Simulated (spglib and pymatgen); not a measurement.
```cif
data_Ca2P4Ru4
_chemical_formula_sum 'Ca2 P4 Ru4'
_space_group_name_H-M_alt 'I4/mmm'
_space_group_IT_number 139
_space_group_name_Hall '-I 4 2'
_cell_length_a 4.04660
_cell_length_b 4.04660
_cell_length_c 9.92734
_cell_angle_alpha 90.000
_cell_angle_beta 90.000
_cell_angle_gamma 90.000
loop_
_atom_site_label
_atom_site_type_symbol
_atom_site_symmetry_multiplicity
_atom_site_Wyckoff_symbol
_atom_site_fract_x
_atom_site_fract_y
_atom_site_fract_z
_atom_site_occupancy
Ca1 Ca 2 a 0.00000 0.00000 0.00000 1
P1 P 4 e 0.00000 0.00000 0.36429 1
Ru1 Ru 4 d 0.00000 0.50000 0.25000 1
```

What layers does a cut along (100) meet, and what is the surface unit cell?

Surface mesh 4.047 Å × 9.927 Å, angle 90.0°, area 40.17 Å². The stacking repeats (up to a lateral shift) every 2.023 Å. Layers (atoms within 0.1 Å grouped), per mesh:

```csv
layer,height (Å),atoms,gap to next (Å)
1,0.00,Ca P2 Ru2,2.02
```

Structure: Materials Project mp-5157, relaxed with DFT. Analysis: spglib and pymatgen, 0.01 Å.
